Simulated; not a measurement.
## Zn5Pb, from a guessed structure to a relaxed one

This structure for Zn5Pb is made up. Its elements were placed in a known structure type with a cell scaled to their sizes. What cell does the guess relax to, and how far off was it?

Main program and level: unnamed code; DFT, PBEsol, plane-wave PAW, files of the set soft_1, scalar-relativistic, no spin, cell and ions relaxed at zero pressure; PAW set soft_1.

**1. The structure**

Symmetry: Amm2, No. 38, orthorhombic system. Conventional cell: a = 4.890 Å, b = 3.159 Å, c = 15.581 Å, α = 90.00°, β = 90.00°, γ = 90.00°. Pb has 10 Zn at 2.83 to 3.03 Å and 2 Pb at 3.16 Å nearest. Nearest to Zn lie 2 Pb at 2.94 Å and 8 Zn at 3.03 to 3.16 Å. Nearest to Zn lie 2 Pb at 2.83 Å and 6 Zn at 2.97 to 3.16 Å. Zn has 10 Zn at 2.93 to 3.16 Å and 2 Pb at 3.03 Å nearest. Nearest to Zn lie 8 Zn at 2.93 to 3.16 Å and 4 Pb at 2.99 Å. Nearest to Zn lie 10 Zn at 3.03 to 3.16 Å. Farther neighbours are not listed.

**2. Relaxation of the guess**

The guessed cell has no reason to be at equilibrium. It is relaxed with the atoms, within the space group of the guess.

input.yaml reads:

```yaml
crystal:
  lattice:
    - [4.89, 0.0, 0.0]
    - [0.0, 1.5795, 7.7905]
    - [0.0, -1.5795, 7.7905]
  atoms:
    - { symbol: Pb, position: [0.5, 0.218, 0.218] }
    - { symbol: Zn, position: [0.5, 0.559, 0.559] }
    - { symbol: Zn, position: [0.5, 0.8688, 0.8688] }
    - { symbol: Zn, position: [0.0, 0.3325, 0.3325] }
    - { symbol: Zn, position: [0.0, 0.6739, 0.6739] }
    - { symbol: Zn, position: [0.0, 0.0046, 0.0046] }
kpoints:
  mp_grid: { grid: [6, 9, 9] }
scf:
  occupations: { method: fermi_dirac, width: 0.05 }
hamiltonian:
  xc: pbesol
  pseudopotentials: { kind: paw, paw: { folder: soft_1 }, xc_functional: pbe }
relax:
  f_tol: 0.015
  max_steps: 70
  cell: {}
output:
  forces: true
  stress: true
```

Started as:

```sh
$ dft run input.yaml --threads 4 --pin off --max-ram 10240MiB --backend cpu --events-out ev --progress --plain --runs-dir out
```

Numbers of over 12 decimals in the logs are rounded to 6 here.

What it wrote:

```text
basis.fft_grid_basis auto: the FFT boxes are laid along the combinations [[1, 0, 0], [0, 1, -1], [0, 0, 1]] of the cell's own vectors, 4.890, 3.159 and 7.949 Å long. The dense box has 36×24×54 points. Along the cell's own vectors, as sized, it would have 36×54×54, 2.25 times as many. Of the 4 symmetry operations that the crystal satisfies within crystal.symmetry.tolerance (time reversal apart; of a slab, those that k [...]
Engine: dft, aarch64-unknown-linux-gnu
Pseudopotentials: kind: paw
Pseudopotential: Pb, paw, valence charge 14, recommended cutoff 420 eV (normal), soft_1/Pb.paw
Pseudopotential: Zn, paw, valence charge 12, recommended cutoff 420 eV (normal), soft_1/Zn.paw
Functional definition: PBEsol
  exchange = pbesol_x
  correlation = pbesol_c
Crystal: 6 atoms, lattice volume = 120.344 Å³
Basis set: ecut = 420 eV, 2371 PW (Γ), FFT grids on a1, a2−a3, a3, exchange–correlation on 72×48×108 points (8 copies of the dense FFT grid, shifted against one another)
Bands: 45, of which v1, the nominal top of the filled ones, is band 37 counted from 1 (36 counted from 0)
Symmetry: 4 space group operations
Space group: Amm2 (ITA 38), of the structure as read, at distance tolerance 4.9e-5 Å
k-points: 100 of 486 (time reversal used)
Non-local potential: Pb, projectors of the file, l = 0: 2, l = 1: 2, l = 2: 2, l = 3: 1
Non-local potential: Zn, projectors of the file, l = 0: 2, l = 1: 2, l = 2: 3, l = 3: 1
PAW form: soft (Blöchl's): semilocal exchange-correlation on the pseudo side does not see the compensation charge
PAW frozen core: Pb, regenerated for the run's functional, and the local potential with it (the file was generated under x = pbe(κ = 0.804, μ = 0.219515), c = pbe(β = 0.066725))
PAW frozen core: Zn, regenerated for the run's functional, and the local potential with it (the file was generated under x = pbe(κ = 0.804, μ = 0.219515), c = pbe(β = 0.066725))
PAW one-centre angular grid: Pb, 590 points (default); XC on 64 Gauss nodes
PAW one-centre angular grid: Zn, 590 points (default); XC on 64 Gauss nodes
Initial density: superposition of atomic densities (chi_scale 0.1, normalization cell, long waves kept (reshape's long-wave potential 0.38 eV rms))
Initial wavefunctions: pseudopotential atomic-orbital guess
Functional: x = pbesol(κ = 0.804, μ = 0.123457), c = pbesol(β = 0.046)
SCF iter   1: F=—  HF=-28161.311055 eV  |F-HF|=—  |Δ(HF+E_count)|=         —  Δρ=3.65e-2  dr2=9.82e0  ethr=3.10e-3  ⟨swp⟩=9.5  Hψ=22481  notcnv=0  defer=25
preconditioner: auto → Kerker (q_TF=auto, 2.516 Å⁻¹)  [metal: Δε(μ)=0.014 eV  Ē_g=10.797 eV  σ=0.050 eV  W_gap=0.07  n_scr=32 (ndim 8)  ℏωp=29.1 eV  f_vac=0.000  D(μ)=2.21/eV (n_scr^D=10)]
SCF iter   2: F=—  HF=-28160.213506 eV  |F-HF|=—  |Δ(HF+E_count)|=    1.10e0  Δρ=2.22e-2  dr2=4.66e0  ethr=3.10e-3  ⟨swp⟩=3.0  Hψ=10061  notcnv=0  defer=161
SCF iter   3: F=—  HF=-28159.457747 eV  |F-HF|=—  |Δ(HF+E_count)|=   7.56e-1  Δρ=1.22e-2  dr2=3.04e-1  ethr=3.10e-3  ⟨swp⟩=3.8  Hψ=9540  notcnv=0  defer=152
SCF iter   4: F=—  HF=-28159.404105 eV  |F-HF|=—  |Δ(HF+E_count)|=   5.36e-2  Δρ=9.59e-3  dr2=6.00e-2  ethr=4.10e-4  ⟨swp⟩=3.2  Hψ=9573  notcnv=0  defer=154
SCF iter   5: F=—  HF=-28159.379511 eV  |F-HF|=—  |Δ(HF+E_count)|=   2.46e-2  Δρ=1.92e-3  dr2=4.53e-3  ethr=8.10e-5  ⟨swp⟩=2.0  Hψ=8123  notcnv=0  defer=156
SCF iter   6: F=—  HF=-28159.379020 eV  |F-HF|=—  |Δ(HF+E_count)|=   4.91e-4  Δρ=4.67e-4  dr2=3.15e-4  ethr=6.12e-6  ⟨swp⟩=3.0  Hψ=9678  notcnv=0  defer=156
SCF iter   7: F=—  HF=-28159.379096 eV  |F-HF|=—  |Δ(HF+E_count)|=   7.65e-5  Δρ=5.12e-4  dr2=1.96e-4  ethr=4.26e-7  ⟨swp⟩=2.0  Hψ=7455  notcnv=0  defer=156
SCF iter   8: F=—  HF=-28159.379031 eV  |F-HF|=—  |Δ(HF+E_count)|=   6.50e-5  Δρ=1.88e-4  dr2=3.68e-5  ethr=2.65e-7  ⟨swp⟩=2.0  Hψ=7344  notcnv=0  defer=156
SCF iter   9: F=—  HF=-28159.379012 eV  |F-HF|=—  |Δ(HF+E_count)|=   1.92e-5  Δρ=3.64e-5  dr2=3.01e-6  ethr=4.97e-8  ⟨swp⟩=2.0  Hψ=7151  notcnv=0  defer=156
SCF iter  10: F=—  HF=-28159.379012 eV  |F-HF|=—  |Δ(HF+E_count)|=   2.75e-7  Δρ=1.31e-5  dr2=3.28e-7  ethr=4.06e-9  ⟨swp⟩=2.2  Hψ=7394  notcnv=0  defer=156
SCF iter  11: F=—  HF=-28159.379012 eV  |F-HF|=—  |Δ(HF+E_count)|=   1.89e-8  Δρ=1.29e-5  dr2=1.25e-7  ethr=1.35e-10  ⟨swp⟩=5.0  Hψ=16218  notcnv=0
SCF iter  12: F=-28159.379012 eV  HF=-28159.379012 eV  |F-HF|=9.00e-9  |Δ(HF+E_count)|=   5.75e-8  Δρ=2.89e-6  dr2=1.28e-8  ethr=1.35e-10  ⟨swp⟩=4.0  Hψ=15520  notcnv=0
SCF 1 converged in 12 iterations: F = -28159.379012 eV  dr2 = 1.28e-8
  greatest PAW one-centre occupation: 0.983 electrons in one spin orbital (limit 2), on the Zn atom at site 5 (counted from 0), in its partial waves of l = 2
relax step   1: F+E_penalty+E_count = -28159.37901191 eV  Δ(F+E_penalty+E_count) = +0.000e0 eV  max|allowed force component| = 1.192e0 eV/Å  Δτ_max = 0.0000 Å  P = -3.213 GPa  Ω = 120.344 Å³  (12 SCF iters, dr2 threshold 1.00e-7 eV, accepted)
Crystal: 6 atoms, lattice volume = 113.907 Å³
Basis set: ecut = 420 eV, 2205 PW (Γ), FFT grids on a1, a2−a3, a3, exchange–correlation on 72×48×108 points (8 copies of the dense FFT grid, shifted against one another)
Initial density: handed on by an earlier stage of this run
Initial wavefunctions: those handed on with the density
iter 1 solved again at ethr=3.14e-4 eV; its pass at ethr=3.10e-3 eV (dr2=2.33e-1 eV) is discarded
SCF iter   1: F=—  HF=-28159.969672 eV  |F-HF|=—  |Δ(HF+E_count)|=         —  Δρ=6.77e-3  dr2=2.45e-1  ethr=3.14e-4  ⟨swp⟩=2.2  Hψ=27609  notcnv=0
preconditioner: auto → Kerker (q_TF=auto, 2.539 Å⁻¹)  [metal: Δε(μ)=0.022 eV  Ē_g=11.310 eV  σ=0.050 eV  W_gap=0.11  n_scr=32 (ndim 8)  ℏωp=29.9 eV  f_vac=0.000  D(μ)=2.66/eV (n_scr^D=10)]
SCF iter   2: F=—  HF=-28159.949384 eV  |F-HF|=—  |Δ(HF+E_count)|=   2.03e-2  Δρ=3.96e-3  dr2=1.14e-1  ethr=3.14e-4  ⟨swp⟩=2.0  Hψ=5220  notcnv=0
SCF iter   3: F=—  HF=-28159.938847 eV  |F-HF|=—  |Δ(HF+E_count)|=   1.05e-2  Δρ=3.75e-3  dr2=1.23e-2  ethr=1.54e-4  ⟨swp⟩=3.2  Hψ=8266  notcnv=0
SCF iter   4: F=—  HF=-28159.933196 eV  |F-HF|=—  |Δ(HF+E_count)|=   5.65e-3  Δρ=9.75e-4  dr2=8.47e-4  ethr=1.66e-5  ⟨swp⟩=2.0  Hψ=8790  notcnv=0  defer=81
SCF iter   5: F=—  HF=-28159.933034 eV  |F-HF|=—  |Δ(HF+E_count)|=   1.62e-4  Δρ=1.56e-4  dr2=5.73e-5  ethr=1.14e-6  ⟨swp⟩=2.5  Hψ=7857  notcnv=0  defer=81
SCF iter   6: F=—  HF=-28159.933025 eV  |F-HF|=—  |Δ(HF+E_count)|=   8.75e-6  Δρ=9.40e-5  dr2=8.54e-6  ethr=7.74e-8  ⟨swp⟩=2.0  Hψ=7205  notcnv=0  defer=81
SCF iter   7: F=—  HF=-28159.933027 eV  |F-HF|=—  |Δ(HF+E_count)|=   2.63e-6  Δρ=1.25e-4  dr2=9.09e-6  ethr=1.15e-8  ⟨swp⟩=2.0  Hψ=7482  notcnv=0  defer=81
[...]
relax step   6: F+E_penalty+E_count = -28160.86055523 eV  Δ(F+E_penalty+E_count) = -1.665e-1 eV  max|allowed force component| = 1.008e-1 eV/Å  Δτ_max = 0.1110 Å  P = +0.499 GPa  Ω = 105.246 Å³  energy of the carried Pulay correction = +8.701e-3 eV  (9 SCF iters, dr2 threshold 6.00e-7 eV, accepted)
relax step   7: F+E_penalty+E_count = -28160.84646355 eV  Δ(F+E_penalty+E_count) = +1.409e-2 eV  max|allowed force component| = 8.502e-2 eV/Å  Δτ_max = 0.0385 Å  P = +1.429 GPa  Ω = 104.762 Å³  energy of the carried Pulay correction = +9.014e-3 eV  (9 SCF iters, dr2 threshold 6.00e-7 eV, rejected (line search))
relax step   8: F+E_penalty+E_count = -28160.88580293 eV  Δ(F+E_penalty+E_count) = -2.525e-2 eV  max|allowed force component| = 5.026e-2 eV/Å  Δτ_max = 0.0184 Å  P = -0.427 GPa  Ω = 106.724 Å³  energy of the carried Pulay correction = +7.759e-3 eV  (15 SCF iters, accepted)
relax step   9: F+E_penalty+E_count = -28160.89014155 eV  Δ(F+E_penalty+E_count) = -4.339e-3 eV  max|allowed force component| = 1.783e-2 eV/Å  Δτ_max = 0.0156 Å  P = +0.107 GPa  Ω = 105.992 Å³  energy of the carried Pulay correction = +8.223e-3 eV  (8 SCF iters, dr2 threshold 6.00e-7 eV, accepted)
relax step  10: F+E_penalty+E_count = -28160.89568582 eV  Δ(F+E_penalty+E_count) = -5.544e-3 eV  max|allowed force component| = 4.566e-2 eV/Å  Δτ_max = 0.0165 Å  P = +0.511 GPa  Ω = 105.407 Å³  energy of the carried Pulay correction = +8.598e-3 eV  (8 SCF iters, dr2 threshold 4.88e-7 eV, accepted)
relax step  11: F+E_penalty+E_count = -28160.89424103 eV  Δ(F+E_penalty+E_count) = +1.445e-3 eV  max|allowed force component| = 3.168e-2 eV/Å  Δτ_max = 0.0084 Å  P = -0.486 GPa  Ω = 106.806 Å³  energy of the carried Pulay correction = +7.708e-3 eV  (7 SCF iters, dr2 threshold 6.00e-7 eV, rejected (line search))
relax step  12: F+E_penalty+E_count = -28160.89752554 eV  Δ(F+E_penalty+E_count) = -1.840e-3 eV  max|allowed force component| = 1.046e-2 eV/Å  Δτ_max = 0.0070 Å  P = +0.026 GPa  Ω = 106.078 Å³  energy of the carried Pulay correction = +8.169e-3 eV  (13 SCF iters, accepted)
relax step  13: F+E_penalty+E_count = -28160.89748780 eV  Δ(F+E_penalty+E_count) = +3.774e-5 eV  max|allowed force component| = 2.914e-3 eV/Å  Δτ_max = 0.0026 Å  P = -0.028 GPa  Ω = 106.170 Å³  energy of the carried Pulay correction = +8.110e-3 eV  (7 SCF iters, dr2 threshold 1.03e-8 eV, accepted)
relax step  14: F+E_penalty+E_count = -28160.89751988 eV  Δ(F+E_penalty+E_count) = -3.208e-5 eV  max|allowed force component| = 1.455e-3 eV/Å  Δτ_max = 0.0008 Å  P = -0.015 GPa  Ω = 106.153 Å³  energy of the carried Pulay correction = +8.121e-3 eV  (6 SCF iters, dr2 threshold 1.18e-8 eV, accepted)
relax step  15: F+E_penalty+E_count = -28160.89247206 eV  Δ(F+E_penalty+E_count) = +5.048e-3 eV  max|allowed force component| = 1.378e-3 eV/Å  Δτ_max = 0.0000 Å  P = -0.055 GPa  Ω = 106.153 Å³  stress off target by 7.31e-2 GPa  SCF on the basis re-selected at this cell (its energy is not comparable with the rows above)  (9 SCF iters)
relax step  16: F+E_penalty+E_count = -28160.89255007 eV  Δ(F+E_penalty+E_count) = -7.800e-5 eV  max|allowed force component| = 1.868e-3 eV/Å  Δτ_max = 0.0004 Å  P = +0.024 GPa  Ω = 106.031 Å³  energy of the carried Pulay correction = +6.626e-5 eV  (6 SCF iters, dr2 threshold 1.34e-8 eV, accepted)
iter 1 solved again at ethr=1.23e-7 eV; its pass at ethr=3.10e-3 eV (dr2=9.11e-5 eV) is discarded
SCF iter   1: F=—  HF=-28160.892488 eV  |F-HF|=—  |Δ(HF+E_count)|=         —  Δρ=5.87e-6  dr2=1.56e-8  ethr=1.23e-7  ⟨swp⟩=3.1  Hψ=37303  notcnv=0
eigensolver tolerance schedule: the retry pair's looser diagonalisation over-reported the residual by 5858.99 of it (diagonalisation noise at 0.30 of the residual, at the tolerance the schedule requests for it); recorded, not acted on — ethr = c·dr2/N_el stays at c = 1.0e-1
preconditioner: auto → Kerker (q_TF=auto, 2.570 Å⁻¹)  [metal: Δε(μ)=0.025 eV  Ē_g=11.808 eV  σ=0.050 eV  W_gap=0.13  n_scr=24 (ndim 8)  ℏωp=31.0 eV  f_vac=0.000  D(μ)=1.81/eV (n_scr^D=10)]
SCF iter   2: F=—  HF=-28160.892480 eV  |F-HF|=—  |Δ(HF+E_count)|=   7.88e-6  Δρ=7.05e-6  dr2=2.45e-8  ethr=2.10e-11  ⟨swp⟩=3.1  Hψ=9731  notcnv=0
SCF iter   3: F=—  HF=-28160.892480 eV  |F-HF|=—  |Δ(HF+E_count)|=   1.79e-9  Δρ=1.44e-6  dr2=1.56e-9  ethr=2.10e-11  ⟨swp⟩=2.0  Hψ=7113  notcnv=0
SCF iter   4: F=—  HF=-28160.892480 eV  |F-HF|=—  |Δ(HF+E_count)|=   2.27e-9  Δρ=6.51e-7  dr2=2.87e-10  ethr=2.11e-12  ⟨swp⟩=2.0  Hψ=7613  notcnv=0
SCF iter   5: F=—  HF=-28160.892480 eV  |F-HF|=—  |Δ(HF+E_count)|=  2.62e-10  Δρ=3.17e-7  dr2=1.47e-10  ethr=1.00e-12  ⟨swp⟩=2.0  Hψ=6726  notcnv=0
SCF iter   6: F=-28160.892480 eV  HF=-28160.892480 eV  |F-HF|=5.09e-11  |Δ(HF+E_count)|=  2.18e-11  Δρ=2.16e-7  dr2=5.94e-11  ethr=1.00e-12  ⟨swp⟩=3.7  Hψ=18689  notcnv=0
SCF 17 converged in 6 iterations: F = -28160.892480 eV  dr2 = 5.94e-11
relax step  17: F+E_penalty+E_count = -28160.89248016 eV  Δ(F+E_penalty+E_count) = +6.991e-5 eV  max|allowed force component| = 1.866e-3 eV/Å  Δτ_max = 0.0000 Å  P = +0.024 GPa  Ω = 106.031 Å³  stress off target by 3.67e-2 GPa  SCF on the basis re-selected at this cell (its energy is not comparable with the rows above)  (6 SCF iters)
basis re-selected at this cell: Δ(F+E_penalty+E_count) = +6.991e-5 eV, ΔP = +0.000 GPa vs the last step (what re-selecting the basis moved, of the pressure what is left beyond the Pulay correction that the steps carried, after the strain that the cell walked since its last selection, with what the two solves' SCF thresholds leave and, on support functions, any second-order correction that the steps lacked; it is no m [...]
SCF converged after 6 iterations
Free energy (F): -28160.892480 eV
Harris-Foulkes:  -28160.892480 eV  (|F-HF|=5.09e-11)
Internal energy: -28160.877322 eV  (E = F + TS)
E sigma→0 (E₀):  -28160.884901 eV
Entropy (-TS):   -0.015158 eV (-2.526 meV/atom)
Fermi energy:    10.862763 eV
--- Per-component energies (eV) ---
  E_band       = 198.214508
  E_kinetic    = 1033.297753
  E_local      = -10557.838862  (includes V_loc(G=0)·N_el)
  E_nonlocal   = 4397.543451
  E_hartree    = 4037.421115
  E_xc         = -594.746138
  E_vxc        = -397.226716  (∫ρ·V_xc dr)
  E_paw        = -19533.077394  (= ΣΔE_a)
  E_vpaw       = -2352.402030  (= ΣTr[D̂ρ^β])
  E_aug_tail   = -0.001289  (compensation charges beyond the density's cutoff)
  E_ewald      = -6947.524908
  E_core_change = 4.048949  (= ΣΔE_core)
  E_smearing   = -0.015158  (= −TS)
  E_closure    = 0.000000  (closes the sum)
  Σ components = -28160.892480   (vs F -28160.892480, Δ=0.00e0)
--- Forces (eV/Å), atoms counted from 1 ---
  atom   1  Pb     0.00000000     0.00000000    -0.00016088
  atom   2  Zn     0.00000000     0.00000000     0.00110997
  atom   3  Zn     0.00000000     0.00000000    -0.00186532
  atom   4  Zn     0.00000000     0.00000000    -0.00138024
  atom   5  Zn     0.00000000     0.00000000     0.00119389
  atom   6  Zn     0.00000000     0.00000000     0.00110424
  max |Σ_I F_I| component: 1.66e-6 eV/Å
--- Stress (GPa, compression-positive) ---
        0.008218       0.000000       0.000000
        0.000000       0.027046       0.000000
        0.000000       0.000000       0.036689
  P = ⅓ Tr σ = 0.0240 GPa (0.240 kbar)
--- Relaxed structure (15 steps of the walk, 13 accepted, 2 SCFs on fresh bases) ---
  F+E_penalty+E_count = -28160.89248016 eV   max|allowed force component| = 1.866e-3 eV/Å   (the final SCF, on the basis selected at the relaxed cell)
  cell:  # Å, volume = 106.0310 Å³
    - [4.128990, 0.0, 0.0]
    - [0.0, 1.525745, 8.415445]
    - [0.0, -1.525745, 8.415445]
  atoms:
    - { symbol: Pb, position: [0.5, 0.229163, 0.229163] }
    - { symbol: Zn, position: [0.5, 0.535630, 0.535630] }
    - { symbol: Zn, position: [0.5, 0.898371, 0.898371] }
    - { symbol: Zn, position: [0.0, 0.364121, 0.364121] }
    - { symbol: Zn, position: [0.0, 0.629711, 0.629711] }
    - { symbol: Zn, position: [0.0, -0.000195491, -0.000195491] }
```

Run time: 5.5 min. Hardware: 4 threads of Arm Neoverse V1, shared host; peak memory 0.84 GiB.

The steps of the relaxation:

```tsv
step	energy less that of the first step (eV)	largest force component (eV/Å)	pressure (GPa)	volume (Å³)
1	0.0000	1.1916	-3.21	120.34
2	-0.5540	0.8687	-3.03	113.91
3	-1.0090	0.5556	-0.37	106.25
4	-1.1372	0.2440	0.55	105.09
5	-1.3150	0.1552	1.10	104.22
6	-1.4815	0.1008	0.50	105.25
7	-1.4675	0.0850	1.43	104.76
8	-1.5068	0.0503	-0.43	106.72
9	-1.5111	0.0178	0.11	105.99
10	-1.5167	0.0457	0.51	105.41
11	-1.5152	0.0317	-0.49	106.81
12	-1.5185	0.0105	0.03	106.08
13	-1.5185	0.0029	-0.03	106.17
14	-1.5185	0.0015	-0.02	106.15
15*	-1.5135	0.0014	-0.05	106.15
16	-1.5135	0.0019	0.02	106.03
17*	-1.5135	0.0019	0.02	106.03
```

Relaxation steps marked * repeat the geometry before them on a plane-wave basis chosen anew for their cell, so energy and pressure can jump there. Relaxation steps 7, 11 were tried and not accepted.

The run keeps the 4 symmetry operations that it works with, so distortions that break them were not tested.

```tsv
cell as run	before	after	change
a (Å)	4.890	4.129	-15.6 %
b (Å)	7.949	8.553	+7.6 %
c (Å)	7.949	8.553	+7.6 %
α (°)	22.92	20.55	-10.3 %
volume (Å³/atom)	20.06	17.67	-11.9 %
```

The atoms that moved most (Å, as changes of fractional coordinates times the final cell):

```tsv
atom	dx	dy	dz	length
Zn5	0.000	0.000	-0.744	0.744
Zn4	0.000	0.000	0.532	0.532
Zn3	0.000	0.000	0.498	0.498
Zn2	0.000	0.000	-0.393	0.393
Pb1	0.000	0.000	0.188	0.188
Zn6	0.000	0.000	-0.081	0.081
```

Final coordinates:

```xyz
6
Lattice="4.1290 0.0000 0.0000 0.0000 1.5257 8.4154 0.0000 -1.5257 8.4154" Properties=species:S:1:pos:R:3 pbc="T T T"
Pb    2.0645    0.0000    3.8570
Zn    2.0645    0.0000    9.0151
Zn    2.0645    0.0000   15.1204
Zn    0.0000    0.0000    6.1285
Zn    0.0000    0.0000   10.5986
Zn    0.0000    0.0000   -0.0033
```

This step gave:

```yaml
free_energy: -28160.8925 eV
energy_at_zero_smearing: -28160.8849 eV
smearing_term_ts: 0.01516 eV
fermi_energy: 10.86 eV
electrons: 74
symmetry_operations: 4
pressure: 0.02398 GPa
```

Shortest distances by pair of elements, guess and relaxed (not always the same contact):

```tsv
pair	guess (Å)	relaxed (Å)
Zn–Zn	2.933	2.602
Pb–Pb	3.159	3.051
Pb–Zn	2.831	3.065
```

The relaxation ends with a largest force component of 0.0019 eV/Å and a pressure of 0.02 GPa.

**3. What came out**

* space group, relaxed: Amm2
* conventional cell: a = 4.129, b = 3.051, c = 16.831 Å; α = 90.0°, β = 90.0°, γ = 90.0°
* volume per atom: 17.67 Å³ (guess 20.06)

In words: Zn5Pb relaxes to Amm2 with a = 4.129, b = 3.051 and c = 16.831 Å. The guessed volume was 13 % too large. The space group Amm2 was held in the relaxation, so the end point is a stationary structure within it and may be a saddle against distortions or other arrangements. Mesh and cutoff weren't tested. A vector of the cell changed its length by 16 %, more than the volume shows. Spin-orbit coupling is left out, which can matter for elements this heavy. No dispersion term is used, so weakly bound directions may come out too long. Nothing here tests whether the compound is stable against decomposition.

[Logs are printed without paths, hosts, clocks, repeated set-up lines and the standing remarks that a program may print on its own settings, such as how far it seeks lower states.]

[Hosts, paths, dates, database ids (printed as entryN), source tags and the programs' standing remarks are cut or masked in the printed files.]
